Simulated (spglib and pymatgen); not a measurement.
Film: NbCoAs, Pnma (No. 62), a = 6.3029 Å, b = 3.7254 Å, c = 7.1248 Å, α = β = γ = 90.00°.

Substrate: AlN, P6₃mc (No. 186), a = b = 3.1286 Å, c = 5.0170 Å, α = β = 90.00°, γ = 120.00°; face (001).

Q: Find a small coincidence cell for low-index faces of NbCoAs on AlN (001), and its misfit.

A: Several could match; the one computed here: lattice matching after Zur and McGill, cells up to 250 Å², about 3 % in length and 1 % in angle, strain as put on the film; geometry alone, chemistry at the interface ignored.

```
film face  film meshes  substrate meshes  area (Å²)  side 1 (Å)  side 2 (Å)  angle (°)  strain 1 (%)  strain 2 (%)
---------  -----------  ----------------  ---------  ----------  ----------  ---------  ------------  ------------
(100)                7                22      186.5       13.64       14.34       72.5          +2.9          -2.7
(010)                3                16      135.6        6.26       21.68       90.0          -0.7          +1.4
(001)                6                16      135.6       12.51       12.51       60.0          -0.7          -2.5
(110)             none                 –          –           –           –          –             –             –
```

AlN: The structure is the DFT-relaxed one (GGA, GGA+U or r2SCAN) of Materials Project entry mp-661.

Structure: Materials Project mp-1101967, relaxed with DFT. (spglib and pymatgen; tolerance 0.01 Å.)
